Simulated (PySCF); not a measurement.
Gas-phase reaction: Al + NH2 + C2H6 = Al(CH3)2NH2

Computed with PySCF and rigid-rotor harmonic-oscillator thermochemistry at 1 bar. † marks an energy on the PBE0/def2-TZVP geometry and frequencies; other levels use their own. MP2 and CCSD(T) freeze the core. 6-31G* has spherical d functions here. Open shells (unrestricted): Al (multiplicity 2, electronic degeneracy 6), NH2 (multiplicity 2); the rest are closed-shell singlets. Spin-orbit splitting is ignored; it lowers the true energy and changes the entropy of Al. B3LYP is the form with VWN-RPA correlation. Methyl groups turn as free rotors in Al(CH3)2NH2. Al(CH3)2NH2: computed as isolated molecules; such fragments, hydroxides, amides, oligomers or adducts are transient or little studied in the gas. MP2 isn't extrapolated to the basis-set limit; its ΔH°(298 K) is -555.1 kJ in def2-SVP and -590.5 kJ in def2-TZVPP. CCSD(T) isn't extrapolated to the basis-set limit. The harmonic model lacks anharmonicity and excited electronic states, which grow with temperature; levels with a mode under 35 cm⁻¹ are left out. Internal rotation in C2H6 is treated as a harmonic vibration of one conformer, which makes the entropy rough.

ΔH° and ΔS° at 298 K: B3LYP/def2-TZVP† -534 kJ, -243 J/K; CCSD(T)/def2-SVP† -515 kJ, -243 J/K; HF/6-31G* -381 kJ, -246 J/K; MP2/def2-TZVPP† -590 kJ, -243 J/K; PBE0/def2-QZVP† -551 kJ, -243 J/K.

**Question.** With the heat capacities included, give log10 K (1 bar) at 500, 600, 1800, 2000, 2500 K from B3LYP/def2-TZVP†, CCSD(T)/def2-SVP†, HF/6-31G*, MP2/def2-TZVPP†, PBE0/def2-QZVP†.

**Answer.** 
| T (K) | B3LYP/def2-TZVP† | CCSD(T)/def2-SVP† | HF/6-31G* | MP2/def2-TZVPP† | PBE0/def2-QZVP† |
|---|---|---|---|---|---|
| 500 | 43.2 | 41.2 | 27.0 | 49.1 | 44.9 |
| 600 | 33.9 | 32.3 | 20.4 | 38.8 | 35.4 |
| 1800 | 3.5 | 3.0 | -1.1 | 5.2 | 4.0 |
| 2000 | 2.0 | 1.5 | -2.2 | 3.5 | 2.5 |
| 2500 | -0.6 | -1.0 | -4.0 | 0.6 | -0.3 |
